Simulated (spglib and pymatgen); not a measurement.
# Sr₄IrO₆: one structure

```cif
data_Ir6O36Sr24
_chemical_formula_sum 'Sr24 Ir6 O36'
_space_group_name_H-M_alt 'R-3c :H'
_space_group_IT_number 167
_space_group_name_Hall '-R 3 2"c'
_cell_length_a 9.76801
_cell_length_b 9.76801
_cell_length_c 11.88015
_cell_angle_alpha 90.000
_cell_angle_beta 90.000
_cell_angle_gamma 120.000
loop_
_atom_site_label
_atom_site_type_symbol
_atom_site_symmetry_multiplicity
_atom_site_Wyckoff_symbol
_atom_site_fract_x
_atom_site_fract_y
_atom_site_fract_z
_atom_site_occupancy
Sr1 Sr 6 a 0.00000 0.00000 0.25000 1
Sr2 Sr 18 e 0.36583 0.36582 0.75000 1
Ir1 Ir 6 b 0.00000 0.00000 0.00000 1
O1 O 36 f 0.18528 0.02706 0.09944 1
```

Question: List the strongest reflections for Fe Kα radiation (λ = 1.93735 Å).

Answer: Simulated powder pattern, Fe Kα, λ = 1.93735 Å (kinematic, ideal powder, no thermal factors, no anomalous dispersion; the 30 strongest lines at most, above 1 %, up to 2θ = 90°):

```
2θ (°)  d (Å)  I/Imax (%)                    hkl
------  -----  ----------  ---------------------
22.88   4.884          47             (1 1 -2 0)
22.99   4.861          39             (0 1 -1 2)
36.71   3.076          41             (1 1 -2 3)
40.18   2.820         100             (3 0 -3 0)
40.25   2.815         4.6             (1 2 -3 2)
40.45   2.802          17             (1 0 -1 4)
46.74   2.442         4.9             (2 2 -4 0)
46.97   2.431          34             (0 2 -2 4)
49.78   2.302         8.9             (1 3 -4 1)
52.71   2.182          15             (3 1 -4 2)
52.87   2.176          42             (2 1 -3 4)
55.55   2.079          25             (2 2 -4 3)
58.18   1.992         4.2             (0 4 -4 2)
58.58   1.980         2.8                 (0006)
63.30   1.846         9.6             (4 1 -5 0)
63.49   1.841          12             (1 3 -4 4)
63.73   1.835          12             (1 1 -2 6)
68.43   1.723         4.5             (4 0 -4 4)
70.75   1.673         7.7  (1 4 -5 3)+(4 1 -5 3)
70.93   1.669         2.0             (3 1 -4 5)
73.03   1.628          16             (3 3 -6 0)
73.20   1.625          26             (3 2 -5 4)
75.38   1.584         2.5             (2 4 -6 1)
77.73   1.544         4.0             (4 2 -6 2)
78.08   1.538         8.2             (2 2 -4 6)
82.44   1.470          10             (0 5 -5 4)
82.95   1.463         4.5             (0 1 -1 8)
86.80   1.410          13             (6 0 -6 0)
86.96   1.408         5.3             (2 4 -6 4)
87.47   1.401         6.2             (2 0 -2 8)
```

The structure is the DFT-relaxed one (GGA, GGA+U or r2SCAN) of Materials Project entry mp-9039. Analysis: spglib and pymatgen, 0.01 Å.
